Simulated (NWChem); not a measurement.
|  | SMILES | formula | geometry optimised at |
|---|---|---|---|
| A | CNB(Cl)F | CH4BClFN | PBE0/def2-SVP |
| B | C=[CH][Al]([Cl])[Cl] | C2H3AlCl2 | PBE0/def2-SVP |
| C | B(C=C)C | C3H7B | B3LYP/6-31G* (spherical d) |
| D | [OH][TiH2][OH] | TiH4O2 | B3LYP/6-31G* (spherical d) |

Problem. Rank by dipole moment, lowest first, as NWChem gives it at PBE0/cc-pVDZ. Flexible species stand in one conformer each, which need not be the lowest.

Solution. C (0.97 D), B (2.36 D), A (3.02 D), D (3.69 D)
